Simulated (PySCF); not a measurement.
Gas-phase reaction: 2 BH₂Cl + 4 BF₃ → 2 BF₂ + 4 BHF₂ + Cl₂

Computed with PySCF and rigid-rotor harmonic-oscillator thermochemistry at 1 bar. † marks an energy on the PBE0/def2-TZVP geometry and frequencies; other levels use their own. CCSD(T) freezes the core. 6-31G* has spherical d functions here. Open shells (unrestricted): BF₂ (multiplicity 2); the rest are closed-shell singlets. BH₂Cl: computed as isolated molecules; such fragments, hydroxides, amides, oligomers or adducts are transient or little studied in the gas. CCSD(T) isn't extrapolated to the basis-set limit; its ΔH°(298 K) is 811.0 kJ in def2-SVP and 769.8 kJ in def2-TZVPP. The harmonic model lacks anharmonicity and excited electronic states, which grow with temperature; levels with a mode under 35 cm⁻¹ are left out.

ΔH° and ΔS° at 298 K: CCSD(T)/def2-SVP† 811 kJ, 207 J/K; HF/6-31G* 768 kJ, 209 J/K; M06-2X/def2-TZVP† 757 kJ, 207 J/K; PBE/def2-SVP 752 kJ, 207 J/K; PBE0/def2-QZVP† 735 kJ, 207 J/K.

**Question.** With the heat capacities included, give log10 K (1 bar) at 500, 800, 1400, 1800, 2500 K from CCSD(T)/def2-SVP†, HF/6-31G*, M06-2X/def2-TZVP†, PBE/def2-SVP, PBE0/def2-QZVP†.

**Answer.** 
```tsv
T (K)	CCSD(T)/def2-SVP†	HF/6-31G*	M06-2X/def2-TZVP†	PBE/def2-SVP	PBE0/def2-QZVP†
500	-73.9	-69.3	-68.3	-67.8	-66.0
800	-42.3	-39.3	-38.7	-38.4	-37.3
1400	-19.8	-18.0	-17.7	-17.5	-16.9
1800	-13.1	-11.7	-11.6	-11.4	-10.9
2500	-6.7	-5.7	-5.6	-5.5	-5.1
```
